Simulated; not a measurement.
A geometry relaxed with CAM-B3LYP-D3(BJ)/def2-TZVP, charge 0, multiplicity 1:

```xyz
9

H     -2.2626     0.5773     0.5392
H     -0.6294    -1.0133    -0.8644
H     -1.9375    -0.8583     1.4651
B      2.7149     0.3240     0.0170
B      1.2139     0.0302     0.0952
C     -1.4695     0.0530     1.0810
B     -0.3251    -0.3311     0.0822
H      3.8633     0.5508    -0.0397
H     -1.1680     0.6674     1.9274
```

Write the SMILES of this molecule.

`B=BBC`
